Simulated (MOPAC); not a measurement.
MOPAC input (MNDO):

```
MNDO 1SCF CHARGE=-1 GEO-OK AUX(PRECISION=9) THREADS=1
CH3Si

C    -1.25217804 1    0.08561694 1   -0.04458645 1
Si    0.46157010 1    0.01567277 1    0.01527222 1
H    -1.72469201 1   -0.91091932 1   -0.03607898 1
H     1.50208563 1   -1.09640226 1    0.07795189 1
H     1.27369327 1    1.27420114 1    0.01183472 1
```

From the last part of the output:

```
                                                       MOPAC v23.2.5 Linux

          FINAL HEAT OF FORMATION =        113.93416 KCAL/MOL =     476.70051 KJ/MOL

          COSMO AREA              =         91.35 SQUARE ANGSTROMS
          COSMO VOLUME            =         78.09 CUBIC ANGSTROMS

          IONIZATION POTENTIAL    =          1.218071 EV
          HOMO LUMO ENERGIES (EV) =         -1.218  7.054
          NO. OF FILLED LEVELS    =          6
          MOLECULAR WEIGHT        =         43.1202         POINT GROUP:  Cs

          MOLECULAR DIMENSIONS (Angstroms)

            Atom       Atom       Distance
            H     5    H     3     3.71044
            H     4    C     1     2.57946
            H     3    C     1     0.00000

          SCF CALCULATIONS        =          1

   ATOM   CHEMICAL          X               Y               Z
  NUMBER   SYMBOL      (ANGSTROMS)     (ANGSTROMS)     (ANGSTROMS)

     1       C         -1.25217804  *   0.08561694  *  -0.04458645  *
     2      Si          0.46157010  *   0.01567277  *   0.01527222  *
     3       H         -1.72469201  *  -0.91091932  *  -0.03607898  *
     4       H          1.50208563  *  -1.09640226  *   0.07795189  *
     5       H          1.27369327  *   1.27420114  *   0.01183472  *

                             CARTESIAN COORDINATES

   1    C       -1.252178040     0.085616940    -0.044586450
   2   Si        0.461570100     0.015672770     0.015272220
   3    H       -1.724692010    -0.910919320    -0.036078980
   4    H        1.502085630    -1.096402260     0.077951890
   5    H        1.273693270     1.274201140     0.011834720

           Empirical Formula: C H3 Si  =     5 atoms

      MOLECULAR POINT GROUP   :   Cs

                  EIGENVALUES
 -20.65643 -10.32262  -6.25266  -5.22710  -1.63407  -1.21807   7.05359   7.55284
   8.35847  10.33576  11.40351

              NET ATOMIC CHARGES AND DIPOLE CONTRIBUTIONS

  ATOM NO.   TYPE          CHARGE      No. of ELECS.   s-Pop       p-Pop
    1          C          -0.537456        4.5375     1.52941     3.00804
    2         Si           0.138263        3.8617     1.06916     2.79258
    3          H          -0.086762        1.0868     1.08676
    4          H          -0.257614        1.2576     1.25761
    5          H          -0.256431        1.2564     1.25643
 DIPOLE           X         Y         Z       TOTAL
 POINT-CHG.     0.717     0.038     0.023     0.718
 HYBRID         0.893    -1.316     0.063     1.592
 SUM            1.611    -1.278     0.086     2.058

          ATOMIC ORBITAL ELECTRON POPULATIONS

     Atom    s        px        py        pz
    1  C   1.52941   1.15433   1.29258   0.56114
    2 Si   1.06916   0.74445   0.60889   1.43923
    3  H   1.08676
    4  H   1.25761
    5  H   1.25643

 **********************
 *                    *
 * JOB ENDED NORMALLY *
 *                    *
 **********************

 == MOPAC DONE ==
```

The dipole moment of an ion depends on the origin.
